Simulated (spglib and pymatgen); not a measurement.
BiF$_{3}$: a form to analyse

Space group Pnma (No. 62); a = 6.548 Å, b = 7.068 Å, c = 4.675 Å, α = β = γ = 90.00°

```csv
atom,site,symmetry,x,y,z
Bi,4c,.m.,0.3647,0.2500,0.0437
F,8d,1,0.1655,0.0613,0.3685
F,4c,.m.,0.0299,0.2500,0.8919
```

Task: Treat the ions as point charges Bi +3, F -1: what are the Madelung potentials and the lattice sum per formula unit?

Result: Ewald energy -57.09 eV per BiF3 (-5508 kJ/mol). Potentials: Bi (4c) -27.59 V, F (8d) 10.65 V, F (4c) 10.11 V (zero of potential: the cell average). This is the point-charge term alone, without repulsion, polarisation or covalency.

Structure: Materials Project mp-23237, relaxed with DFT. Analysis: spglib and pymatgen, 0.01 Å.
